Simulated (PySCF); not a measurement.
Input file for PySCF: R-HF/STO-3G on CH6O2Si (SMILES C[SiH](O)O).

```python
from pyscf import gto, scf, dft, mp
from pyscf.data.elements import chemcore

mol = gto.M(
    atom='''
    C     1.40793055    0.07546740   -0.21384634
    Si   -0.38020908    0.02773545    0.25951578
    O    -1.06742893   -1.36716447   -0.30220024
    O    -1.06506628    1.35554298   -0.43551487
    H     1.51421326   -0.01881729   -1.29657259
    H     1.86783057    1.01701169    0.09153112
    H     1.95537859   -0.74454803    0.25441968
    H    -0.58827928    0.05819962    1.73163148
    H    -1.62688832   -1.86737472    0.29504031
    H    -2.01748108    1.46394737   -0.38400431
    ''',
    basis='sto-3g',
    charge=0, spin=0, verbose=3, max_memory=1800)
mf = scf.RHF(mol)
mf.conv_tol = 1e-8
mf.max_cycle = 100
mf.kernel()
if not mf.converged:
    mf = mf.newton().run(mf.mo_coeff, mf.mo_occ)
```

Program output:

```
converged SCF energy = -474.223763941933
```

The calculation finished and met its thresholds.

Cost: roughly 0.3 core-seconds.
